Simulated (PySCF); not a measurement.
Gas-phase reaction: 3 TiCl₄ + 3 H₂O₂ = 3 TiCl₄.H₂O + O₃

Energies from PySCF (xtb for GFN2), thermal terms from the rigid-rotor harmonic-oscillator model, ideal gas at 1 bar. S°(298 K) at PBE0/def2-TZVP differs from the NASA 1993 table for H₂O₂ (-8 J/mol/K); whether the harmonic model or the table's entry is off was not settled. † marks an energy on the PBE0/def2-TZVP geometry and frequencies; other levels use their own. CCSD(T) freezes the core. All species are closed-shell singlets. No R ln 2 is added for the mirror-image form of H₂O₂. Adducts (TiCl₄.H₂O) have no counterpoise correction, and HF, PBE, BLYP, B3LYP and PBE0 lack dispersion. TiCl₄.H₂O: computed as isolated molecules; such fragments, hydroxides, amides, oligomers or adducts are transient or little studied in the gas. CCSD(T) isn't extrapolated to the basis-set limit. The harmonic model lacks anharmonicity and excited electronic states, which grow with temperature; levels with a mode under 35 cm⁻¹ are left out. Strong static correlation: O₃. Internal rotation in H₂O₂ is treated as a harmonic vibration of one conformer, which makes the entropy rough. Soft modes under 120 cm⁻¹ make the harmonic entropy rough for TiCl₄, TiCl₄.H₂O. Warning, large T1 diagnostic: O₃, TiCl₄, TiCl₄.H₂O (CCSD(T)/def2-SVP†). Warning, point group unlike the PBE0 one: H₂O₂ (GFN2-xTB).

| level | ΔE electronic, kJ | ΔH°(298 K), kJ | ΔS°(298 K), J/K | ΔG°(1200 K), kJ |
|---|---|---|---|---|
| BLYP/def2-TZVP† | -211 | -206 | -224 | 31 |
| CCSD(T)/def2-SVP† | -303 | -298 | -224 | -60 |
| GFN2-xTB | -254 | -256 | -212 | -34 |
| PBE0/def2-QZVP† | -217 | -212 | -224 | 26 |
| PBE0/def2-SVP† | -273 | -268 | -224 | -31 |
| PBE0/def2-TZVP | -223 | -218 | -224 | 20 |
| r2SCAN/def2-TZVP† | -275 | -270 | -224 | -33 |
| ωB97M-V/def2-TZVP† | -238 | -233 | -224 | 5 |
ΔH° is lowest at CCSD(T)/def2-SVP† and highest at BLYP/def2-TZVP†. No reference value is set beside these.
